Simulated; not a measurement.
The density of states at the Fermi level in a series of structures.

Cell A: a slab of Cu (fcc, Fm-3m) cut along (100), 4 atoms, square cell of 2.57 Å (6.6 Å²), symmetry P4/nmm, 5.4 Å thick under 16 Å of vacuum, in-plane vectors held at the crystal's; planes from bottom to top: Cu × 4; all atoms within 0.5 Å of the crystal's sites, so no reconstruction; spin state with PBE: run without spin, k-point mesh 18×18×1.
```
Cu
1.0
    2.56669     0.00000     0.00000
    0.00000     2.56669     0.00000
    0.00000     0.00000    21.44477
Cu
4
Cartesian
  1.28335   1.28335   8.04683
  0.00000   0.00000   9.80731
  1.28335   1.28335  11.63746
  0.00000   0.00000  13.39795
```

Cell B: a slab of Cu (fcc, Fm-3m) cut along (100), 8 atoms, square cell of 2.57 Å (6.6 Å²), symmetry P4/nmm, 12.6 Å thick under 16 Å of vacuum, in-plane vectors held at the crystal's; planes from bottom to top: Cu × 8; all atoms within 0.5 Å of the crystal's sites, so no reconstruction; spin state with PBE: run without spin, k-point mesh 18×18×1.
```xyz
8
Lattice="2.5667 0.0000 0.0000 0.0000 2.5667 0.0000 0.0000 0.0000 28.7045" Properties=species:S:1:pos:R:3 pbc="T T T"
Cu     1.2833     1.2833     8.0473
Cu     0.0000     0.0000     9.8059
Cu     1.2833     1.2833    11.6277
Cu     0.0000     0.0000    13.4453
Cu     1.2833     1.2833    15.2592
Cu     0.0000     0.0000    17.0768
Cu     1.2833     1.2833    18.8985
Cu     0.0000     0.0000    20.6572
```

Plane-wave PAW calculations with the program, its default PAW set, cutoff 420 eV, 500 eV for r2SCAN. The structures are at rest with PBE, within the held lattices; other levels are single points on them. Neutral cells; Fermi-Dirac smearing of at most 0.10 eV in the solids, energies taken to zero width. The lattices are those relaxed with PBE, so at other levels the solids can be strained, which adds to the spread. The structures are the rest points that the relaxations reached, not proven lowest. No correction for cell size. A dispersion term ran beside these levels; it doesn't touch the electrons. Both spins, broadened by a Gaussian of 0.2 eV on the run's mesh.

Problem. Predict the density of states at the Fermi level (states/eV per atom) of each cell with PBE.

Solution. 
```
system   PBE
------  ----
A       0.36
B       0.31
```

With PBE the value of A exceeds that of B by 0.05 states/eV per atom.

Problem. How do the other levels compare?

Solution. 
```tsv
cell	r2SCAN
A	0.34
B	0.30
```

With r2SCAN the value of A exceeds that of B by 0.04 states/eV per atom.
